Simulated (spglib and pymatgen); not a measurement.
```cif
data_K4La4O20Ti6
_chemical_formula_sum 'K4 La4 Ti6 O20'
_space_group_name_H-M_alt 'I4/mmm'
_space_group_IT_number 139
_space_group_name_Hall '-I 4 2'
_cell_length_a 3.91120
_cell_length_b 3.91120
_cell_length_c 30.05761
_cell_angle_alpha 90.000
_cell_angle_beta 90.000
_cell_angle_gamma 90.000
loop_
_atom_site_label
_atom_site_type_symbol
_atom_site_symmetry_multiplicity
_atom_site_Wyckoff_symbol
_atom_site_fract_x
_atom_site_fract_y
_atom_site_fract_z
_atom_site_occupancy
K1 K 4 e 0.00000 0.00000 0.29230 1
La1 La 4 e 0.00000 0.00000 0.42840 1
Ti1 Ti 4 e 0.00000 0.00000 0.13990 1
Ti2 Ti 2 a 0.00000 0.00000 0.00000 1
O1 O 4 e 0.00000 0.00000 0.19860 1
O2 O 8 g 0.00000 0.50000 0.12650 1
O3 O 4 e 0.00000 0.00000 0.06420 1
O4 O 4 c 0.00000 0.50000 0.00000 1
```

Task: Describe the stacking of atomic layers parallel to (101) and the surface mesh of an ideal cut.

Result: Surface mesh 3.911 Å × 15.281 Å, angle 97.4°, area 59.28 Å². The stacking repeats (up to a lateral shift) every 3.879 Å. Layers (atoms within 0.1 Å grouped), per mesh:

```json
[
 {"layer": "1", "height (Å)": "0.00", "atoms": "O", "formal charge": "-2", "gap to next (Å)": "0.25"},
 {"layer": "2", "height (Å)": "0.25", "atoms": "Ti O", "formal charge": "+2", "gap to next (Å)": "0.27"},
 {"layer": "3", "height (Å)": "0.52", "atoms": "O", "formal charge": "-2", "gap to next (Å)": "0.25"},
 {"layer": "4", "height (Å)": "0.77", "atoms": "O Ti", "formal charge": "+2", "gap to next (Å)": "0.25"},
 {"layer": "5", "height (Å)": "1.02", "atoms": "O", "formal charge": "-2", "gap to next (Å)": "0.27"},
 {"layer": "6", "height (Å)": "1.29", "atoms": "O Ti", "formal charge": "+2", "gap to next (Å)": "0.25"},
 {"layer": "7", "height (Å)": "1.54", "atoms": "O", "formal charge": "-2", "gap to next (Å)": "0.36"},
 {"layer": "8", "height (Å)": "1.90", "atoms": "K", "formal charge": "+1", "gap to next (Å)": "0.31"},
 {"layer": "9", "height (Å)": "2.22", "atoms": "O", "formal charge": "-2", "gap to next (Å)": "0.21"},
 {"layer": "10", "height (Å)": "2.43", "atoms": "La", "formal charge": "+3", "gap to next (Å)": "0.28"},
 {"layer": "11", "height (Å)": "2.71", "atoms": "O", "formal charge": "-2", "gap to next (Å)": "0.28"},
 {"layer": "12", "height (Å)": "2.99", "atoms": "La", "formal charge": "+3", "gap to next (Å)": "0.21"},
 {"layer": "13", "height (Å)": "3.20", "atoms": "O", "formal charge": "-2", "gap to next (Å)": "0.31"},
 {"layer": "14", "height (Å)": "3.52", "atoms": "K", "formal charge": "+1", "gap to next (Å)": "0.36"}
]
```

With formal charges K +1, La +3, Ti +4, O -2: the layers are charged, but a repeat unit that starts at layer 9 has no dipole, Tasker type II (non-polar for that cut).

Coordinates from mp-6548 of the Materials Project (computed, not measured). (spglib and pymatgen; tolerance 0.01 Å.)
